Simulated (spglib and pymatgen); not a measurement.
# CsPF6 in R-3m

```cif
data_Cs3F18P3
_chemical_formula_sum 'Cs3 P3 F18'
_space_group_name_H-M_alt 'R-3m :H'
_space_group_IT_number 166
_space_group_name_Hall '-R 3 2"'
_cell_length_a 5.62228
_cell_length_b 5.62228
_cell_length_c 14.39764
_cell_angle_alpha 90.000
_cell_angle_beta 90.000
_cell_angle_gamma 120.000
loop_
_atom_site_label
_atom_site_type_symbol
_atom_site_symmetry_multiplicity
_atom_site_Wyckoff_symbol
_atom_site_fract_x
_atom_site_fract_y
_atom_site_fract_z
_atom_site_occupancy
Cs1 Cs 3 b 0.00000 0.00000 0.50000 1
P1 P 3 a 0.00000 0.00000 0.00000 1
F1 F 18 h 0.27201 0.13601 0.06480 1
```

Question: What layers does a cut along (001) meet, and what is the surface unit cell?

Answer: Surface mesh 5.622 Å × 5.622 Å, angle 120.0°, area 27.38 Å². The stacking repeats (up to a lateral shift) every 4.799 Å. Layers (atoms within 0.1 Å grouped), per mesh:

| layer | height (Å) | atoms | gap to next (Å) |
|---|---|---|---|
| 1 | 0.00 | F3 | 0.93 |
| 2 | 0.93 | P | 0.93 |
| 3 | 1.87 | F3 | 1.47 |
| 4 | 3.33 | Cs | 1.47 |

The structure is the DFT-relaxed one (GGA, GGA+U or r2SCAN) of Materials Project entry mp-675011. (spglib and pymatgen; tolerance 0.01 Å.)
